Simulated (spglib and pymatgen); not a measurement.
A powder of CeCdPd is hexagonal.

Simulated powder pattern, Cu Kα, λ = 1.54184 Å (kinematic, ideal powder, no thermal factors, no anomalous dispersion; the 18 strongest lines at most, above 1 %, up to 2θ = 90°):

| 2θ (°) | I/Imax (%) |
|---|---|
| 31.99 | 100 |
| 34.75 | 97 |
| 35.47 | 53 |
| 40.41 | 36 |
| 42.09 | 30 |
| 44.71 | 27 |
| 49.05 | 11 |
| 54.33 | 16 |
| 58.33 | 24 |
| 61.83 | 19 |
| 63.68 | 6.5 |
| 64.91 | 31 |
| 68.22 | 7.2 |
| 68.53 | 7.9 |
| 74.37 | 8.4 |
| 74.63 | 7.4 |
| 75.94 | 9.5 |
| 81.14 | 6.4 |

**Question.** Index the lines and give the lattice centring and cell parameters.

**Answer.** Centring P, a = b = 7.7326 Å, c = 4.0535 Å, α = β = 90.00°, γ = 120.00°. Lines: 31.99° (1 1 -2 1), 34.75° (2 0 -2 1), 35.47° (2 1 -3 0), 40.41° (3 0 -3 0), 42.09° (2 1 -3 1), 44.71° (0002), 49.05° (3 1 -4 0), 54.33° (3 1 -4 1), 58.33° (2 1 -3 2), 61.83° (3 0 -3 2), 63.68° (4 1 -5 0), 64.91° (3 2 -5 1), 68.22° (4 1 -5 1), 68.53° (3 1 -4 2), 74.37° (1 1 -2 3), 74.63° (5 0 -5 1), 75.94° (2 0 -2 3), 81.14° (4 1 -5 2). The structure behind the pattern has space group P-62m (No. 189); the lines alone need not fix it.

Coordinates from mp-1079977 of the Materials Project (computed, not measured). By spglib and pymatgen, symprec 0.01 Å.
